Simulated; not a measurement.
C4H5O2 (SMILES CC(O)=C[C]=O), doublet, at a GFN2-xTB geometry, atoms displaced at random by about 0.08 Å a coordinate; the program with B3LYP/6-31G, gradient.

The input:
Input for the program:
```yaml
crystal:
  periodic: [false, false, false]
  atoms:
    - {symbol: C, position_ang: [-2.14989034, -0.24680424, 0.19578295]}
    - {symbol: C, position_ang: [-0.73876990, -0.31839815, -0.11116480]}
    - {symbol: O, position_ang: [-0.37905414, -1.40605070, -0.55206940]}
    - {symbol: C, position_ang: [0.06410493, 0.81239347, 0.27527578]}
    - {symbol: C, position_ang: [1.41123641, 0.75929852, 0.03105223]}
    - {symbol: O, position_ang: [2.59835743, 0.85536813, -0.01653977]}
    - {symbol: H, position_ang: [-2.64524563, -1.08372558, 0.23979738]}
    - {symbol: H, position_ang: [-2.59552813, 0.29112904, 0.86712594]}
    - {symbol: H, position_ang: [-2.71027470, 0.28764517, -0.79747114]}
    - {symbol: H, position_ang: [0.59036329, -1.59194928, -0.54398822]}
    - {symbol: H, position_ang: [-0.38682931, 1.67374116, 0.60323874]}
basis:
  gaussian:
    orbitals: 6-31G
hamiltonian:
  xc: b3lyp
magnetization: {spin_polarized: true, initial_magnetization: 1}
output: {forces: true}
```

The log (banner, timings and long lists left out):

```
Functional definition: B3LYP
818 factors; integrals over basis functions are off by at most 2.2e-4 eV
mean field evaluation 1: about -8307.7798 eV, gradient 4.4e1 eV
mean field evaluation 2: about -8299.5967 eV, gradient 6.3e1 eV
mean field evaluation 4: about -8315.9816 eV, gradient 3.3e0 eV
mean field evaluation 8: about -8316.2831 eV, gradient 3.6e-1 eV
mean field evaluation 16: about -8316.3113 eV, gradient 1.2e-1 eV
mean field evaluation 32: about -8316.3124 eV, gradient 1.1e-5 eV
mean field evaluation 64: about -8316.3051 eV, gradient 1.1e-1 eV
mean field -8316.31240586 eV, -305.6188439165 hartree, gradient 1.1e-7 eV, S^2 0.754571; 3 other end points of the search recorded, 0 dependent functions left out
the calculation of the forces begins
reference -8316.31259236 eV, -305.6188507700 hartree; 23, 22 occupied and 41, 42 virtual orbitals, 818 factors
Total energy: -8316.31259236 eV, -305.6188507700 hartree
Atom 0 at    -2.149890    -0.246804     0.195783 Å, force     0.338517     2.744462    -7.539572 eV/Å
Atom 1 at    -0.738770    -0.318398    -0.111165 Å, force    -1.282233     8.460924     4.686635 eV/Å
Atom 2 at    -0.379054    -1.406051    -0.552069 Å, force     2.795710    -6.901801    -2.408721 eV/Å
Atom 3 at     0.064105     0.812393     0.275276 Å, force     0.741564    -3.128094    -1.568017 eV/Å
Atom 4 at     1.411236     0.759299     0.031052 Å, force    -2.115282    -1.764611    -0.631251 eV/Å
Atom 5 at     2.598357     0.855368    -0.016540 Å, force     2.969596     0.956884     0.309298 eV/Å
Atom 6 at    -2.645246    -1.083726     0.239797 Å, force    -2.162051    -5.570188     0.015822 eV/Å
Atom 7 at    -2.595528     0.291129     0.867126 Å, force    -1.180957     3.973329     4.821773 eV/Å
Atom 8 at    -2.710275     0.287645    -0.797471 Å, force     1.361593    -1.255494     1.888625 eV/Å
Atom 9 at     0.590363    -1.591949    -0.543988 Å, force     0.091760     0.453386    -0.507154 eV/Å
Atom 10 at    -0.386829     1.673741     0.603239 Å, force    -1.558219     2.031205     0.932560 eV/Å
Dipole moment:    -0.733102    -0.252623     0.062563 e Å
```
